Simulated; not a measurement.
Seven cases of bond dissociation energy with Al to Br (electronic energies, kcal/mol); geometries: B3LYP-D3(BJ)/def2-TZVP. The cases were drawn at random from those of this class that have a high level and all functionals, leaving out states under which another spin lies or may lie. Left out are anions, K, Ca, elements past Kr, ionisation of Li, Na and Mg, pi-pi* triplets of linear molecules and other triplets made from a closed-shell parent. Runs that doubt their state, and full CI more than 15 mEh from coupled cluster, are set aside; a case stays where another high level and all functionals remain. AFQMC serves as high level only in triple zeta or larger, with a steady walk, a bar under 0.8 kcal/mol and agreement with other high levels or trials where they ran; where none ran, an unstable determinant or (outside 3d species) a high T1 diagnostic also bars it, so strongly correlated cases are thinned. No case was kept or dropped by the size of a functional's miss. High levels with a bar over 0.5 kcal/mol are left out too, and the seventh case lies inside the range of the six. Affinities count positive where energy is released, gaps as the second state minus the first. PBE is by the program in def2-TZVPD. High levels: P = CCSD(T)/CBS(cc-pV(Q+d)Z,cc-pV(5+d)Z) + [CCSDT(Q) - CCSD(T)]/cc-pV(D+d)Z + core + X2C; Q = CCSD(T)/CBS(cc-pV(Q+d)Z,cc-pV(5+d)Z) + [CCSDT(Q) - CCSD(T)]/cc-pV(T+d)Z + core + X2C; R = CCSD(T)/CBS(cc-pV(T+d)Z,cc-pV(Q+d)Z) + [CCSDT(Q) - CCSD(T)]/cc-pV(D+d)Z + core + X2C; S = CCSD(T)/CBS(def2-TZVPP,def2-QZVPP) + [CCSDT(Q) - CCSD(T)]/def2-QZVPP + [FCI - CCSDT(Q)]/def2-SVP; T = CCSD(T)/CBS(def2-TZVPP,def2-QZVPP) + [CCSDT(Q) - CCSD(T)]/def2-TZVPP + [CCSDTQ - CCSDT(Q)]/def2-SVP. UHF or UKS for unpaired electrons; spin-orbit terms are left out. Cores are frozen in correlated methods (noble-gas shells, and filled d and f shells in the p block). Rows without X2C or -DK are non-relativistic. CBS(X,Y): correlation extrapolated as X^-3, Hartree-Fock from the larger set (Q,5: extrapolated as (X+1)exp(-9√X)). A bracket is a step between two methods taken in the basis named. Functionals run without relativity, which enters their misses. 'core' is core correlation in cc-pwCVTZ (1s frozen past Ne), 'X2C' scalar relativity in cc-pVTZ-DK, both at CCSD(T). Full CI freezes restricted core orbitals, also for open shells; the composite that ends in it estimates full CI at the basis-set limit. For partners of very few electrons the exact lower level stands in for a higher one. Spin-orbit terms, left out, reach several kcal/mol for Br and I, and more for heavier atoms. The UHF reference of C3H3 (C#C[CH2], doublet) is spin-contaminated (<S^2> up to 0.21 over the pure value in the sets run).

```csv
case,PBE,level,high level
"SiH3Cl (SMILES Cl[SiH3]) → SiH2Cl (SMILES [SiH2]Cl, doublet) + H (doublet)",89.8,Q,96.7
BrCl (SMILES ClBr) → Cl (doublet) + Br (doublet),61.9,T,55.8
NaCl (SMILES [Na][Cl]) → Na (doublet) + Cl (doublet),94.4,S,99.8
"C3H4S (prop-2-yne-1-thiol, SMILES C#CCS) → C3H3 (SMILES C#C[CH2], doublet) + HS (SMILES [SH], doublet)",61.6,R,65.7
"CH2Cl2 (SMILES ClCCl) → CHCl2 (SMILES Cl[CH]Cl, doublet) + H (doublet)",96.8,P,103.0
"CH4O2Si (SMILES O=C(O)[SiH3]) → CHO2 (SMILES O[C]=O, doublet) + SiH3 (SMILES [SiH3], doublet)",79.5,R,85.9
"C3H8S (SMILES C(CS)C) → C2H5 (SMILES [CH2]C, doublet) + CH3S (SMILES S[CH2], doublet)",83.2,R,withheld
```

Q: Fit a straight line from PBE to the high level over the first six rows by least squares, predict the seventh, and compare with the calculation.

A: Means: PBE 80.67, high level 84.48. Sxx = 1249.39, Sxy = 1515.44, slope 1.2129, intercept -13.36 kcal/mol; residual standard deviation 4.1 kcal/mol. Seventh row: 1.2129·(83.2) -13.36 = 87.6 kcal/mol. The calculation gave 89.4 kcal/mol: the line differs from it by -1.8, PBE itself by -6.2.
